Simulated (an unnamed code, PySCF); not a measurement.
Gas-phase reaction in SMILES: CCCF -> [CH2]CC + F atom (the C-F bond at the site shown breaks; other sites are not compared here)
Geometries: B3LYP-D3(BJ)/def2-TZVP minima from the unnamed code, one conformer each, not searched for the lowest.

Property: bond dissociation energy (electronic energy difference), in kJ/mol. Valence correlation only, unless marked. Open shells are spin-unrestricted. Spin-orbit coupling is left out. Non-relativistic. CBS(X,Y): correlation extrapolated as X^-3; Hartree-Fock from the larger set. The bracket is a focal-point correction in the basis named.

```json
[
 {"level": "HF-D3(BJ)/def2-TZVPD", "program": "PySCF + dftd3", "bond dissociation energy (kJ/mol)": "320.2", "minus last row": "-175.2"},
 {"level": "PBE0/STO-3G", "program": "unnamed code", "bond dissociation energy (kJ/mol)": "469.5", "minus last row": "-25.9"},
 {"level": "PBE0-D4/def2-TZVP", "program": "unnamed code + dftd4", "bond dissociation energy (kJ/mol)": "478.4", "minus last row": "-17.0"},
 {"level": "TPSSh-D3(BJ)/def2-TZVPD", "program": "PySCF + dftd3", "bond dissociation energy (kJ/mol)": "473.1", "minus last row": "-22.3"},
 {"level": "CAM-B3LYP-D4/def2-TZVPD", "program": "unnamed code + dftd4", "bond dissociation energy (kJ/mol)": "489.1", "minus last row": "-6.3"},
 {"level": "CCSD/6-31G", "program": "unnamed code", "bond dissociation energy (kJ/mol)": "379.4", "minus last row": "-116.0"},
 {"level": "RI-MP2/CBS(cc-pVTZ,cc-pVQZ)+[CCSD(T)-MP2]/cc-pVTZ", "program": "unnamed code", "bond dissociation energy (kJ/mol)": "495.4", "minus last row": "0.0"}
]
```
